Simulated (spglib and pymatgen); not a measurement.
YCo3: a form to analyse

This cell was written in a non-standard basis with a shifted origin.

```xyz
24
Lattice="-4.3982 1.1054 -2.1325 -1.0365 -1.6627 -4.6125 -4.0636 -17.7910 -0.8407" Properties=species:S:1:pos:R:3 pbc="T T T"
Co    -4.4249    -2.3020    -3.5232
Co    -2.5930   -10.0384    -2.5315
Co    -4.5396    -0.7727    -5.3857
Co    -4.2576   -11.7502    -2.8773
Co    -2.3796    -1.3155    -4.3384
Co    -3.9296    -4.5567    -2.8217
Co    -2.6604    -8.4101    -4.4402
Co    -3.1020   -10.8549    -4.7967
Co    -2.2188    -5.9653    -4.0837
Co    -4.0306     0.0439    -3.1204
Co    -4.7530    -9.4955    -3.5788
Co    -1.8383    -3.5931    -3.6390
Co    -1.6914    -5.1192    -1.7365
Co    -4.6520   -14.0961    -3.2800
Co    -7.3394   -14.3994    -6.6745
Co    -5.1794   -14.9422    -5.6273
Co    -6.8443   -10.4591    -2.7615
Co    -6.8913   -16.7529    -5.9268
Y     -6.0692   -11.9360    -5.1256
Y     -3.6751    -7.4344    -1.8415
Y     -5.3194   -17.0683    -3.4440
Y     -2.6134    -2.1162    -1.2749
Y     -5.0074    -6.6178    -4.5589
Y     -7.4268   -14.7749    -3.7971
```

Problem. Find the space group, the conventional cell and the occupied Wyckoff positions.

Solution. Hexagonal, point group 6/mmm, Pearson symbol hP24; the primitive cell holds 24 atoms. Sites, in one of the equivalent choices of origin:

Space group P6₃/mmc (No. 194); a = b = 5.011 Å, c = 16.075 Å, α = β = 90.00°, γ = 120.00°

```tsv
atom	site	symmetry	x	y	z
Y	4f	3m.	0.6667	0.3333	0.0375
Y	2d	-6m2	0.6667	0.3333	0.2500
Co	12k	.m.	0.1637	0.3274	0.1287
Co	2c	-6m2	0.3333	0.6667	0.2500
Co	2b	-6m2	0.0000	0.0000	0.2500
Co	2a	-3m.	0.0000	0.0000	0.0000
```

The structure is the DFT-relaxed one (GGA, GGA+U or r2SCAN) of Materials Project entry mp-1192425. (spglib and pymatgen; tolerance 0.01 Å.)
